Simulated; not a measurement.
Input for the program: R-BHLYP/def2-TZVPP on C2H4O2 (SMILES CC(=O)O).

Input for the program:
```yaml
crystal:
  periodic: [false, false, false]
  atoms:
    - {symbol: C, position_ang: [-0.95910451, -0.09882523, 0.04082564]}
    - {symbol: C, position_ang: [0.47151755, 0.32178760, -0.13195455]}
    - {symbol: O, position_ang: [0.85200167, 1.37721705, -0.56484560]}
    - {symbol: O, position_ang: [1.32761280, -0.65118098, 0.26645013]}
    - {symbol: H, position_ang: [-1.61585100, 0.70147439, -0.28659455]}
    - {symbol: H, position_ang: [-1.15041072, -0.33689465, 1.08806155]}
    - {symbol: H, position_ang: [-1.15101632, -1.00279968, -0.53886189]}
    - {symbol: H, position_ang: [2.22525053, -0.31077851, 0.12691925]}
basis:
  gaussian:
    orbitals: def2-TZVPP
hamiltonian:
  xc: {name: BHLYP}
scf: {lower_state_search: off}
```

The head of its log:

```
WARN dft: RAYON_NUM_THREADS=2 ignored (pool sized by the plan → 2); use --threads N
Functional definition: BHLYP
these checks for a lower state are left out or cut short: stability, starts, cluster_reference, orbital_swaps, neighbouring_geometries, increment
integrals: 0.07 GiB planned
1032 factors; their error is unknown
mean field: 0.76 GiB planned
mean field evaluation 1: about -6227.5632 eV, gradient 5.6e1 eV
mean field evaluation 2: about -6227.5973 eV, gradient 5.8e1 eV
```

Task: Predict the final total energy.

Result: -229.0620 hartree.
